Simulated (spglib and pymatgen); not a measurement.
Cs2NaPrCl6: cubic, a = 11.1220 Å, b = 11.1220 Å, c = 11.1220 Å, α = 90.00°, β = 90.00°, γ = 90.00°.

**Question.** Give the spacings of the planes (2 -2 1) and (212) and the angle between them.

**Answer.** d(2 -2 1) = 3.707 Å, d(212) = 3.707 Å, angle between normals 63.6°; both lie in the zone [-5 -2 6].

**Question.** Give the spacings of the planes (2 1 -2) and (-1 -1 2) and the angle between them.

**Answer.** d(2 1 -2) = 3.707 Å, d(-1 -1 2) = 4.541 Å, angle between normals 162.3°; both lie in the zone [0 -2 -1].

**Question.** Give the spacings of the planes (3 0 -2) and (211) and the angle between them.

**Answer.** d(3 0 -2) = 3.085 Å, d(211) = 4.541 Å, angle between normals 63.1°; both lie in the zone [2 -7 3].

The structure is the DFT-relaxed one (GGA, GGA+U or r2SCAN) of Materials Project entry mp-1111820. (spglib and pymatgen; tolerance 0.01 Å.)
